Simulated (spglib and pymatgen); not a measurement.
Space group Pnnm (No. 58); a = 10.919 Å, b = 11.885 Å, c = 3.031 Å, α = 90.00°, β = 90.00°, γ = 90.00°

```tsv
atom	site	symmetry	x	y	z
Na	4g	..m	0.4580	0.2510	0.0000
Fe	4g	..m	0.2057	0.1176	0.5000
Fe	4g	..m	0.2202	0.3818	0.0000
Fe	2a	..2/m	0.0000	0.0000	0.0000
Fe	2d	..2/m	0.5000	0.0000	0.0000
O	4g	..m	0.0892	0.1477	0.0000
O	4g	..m	0.0423	0.3911	0.0000
O	4g	..m	0.3141	0.0409	0.0000
O	4g	..m	0.7635	0.2192	0.0000
O	4g	..m	0.3833	0.4570	0.0000
```

Primitive lattice vectors (Å):
```
10.9189   0.0000   0.0000
 0.0000  11.8850   0.0000
 0.0000   0.0000   3.0314
```

Question: Compute the reciprocal basis b1, b2, b3 (a_i·b_j = 2π δ_ij).

Answer: rows in 1/Å:
```
0.5754  0.0000  0.0000
0.0000  0.5287  0.0000
0.0000  0.0000  2.0727
```

Zone volume 0.6306 Å⁻³.

Question: How many irreducible k-points remain of a Γ-centred 3×3×11 mesh, with time reversal?

Answer: 24 of 99.

Structure: Materials Project mp-505170, relaxed with DFT. (spglib and pymatgen; tolerance 0.01 Å.)
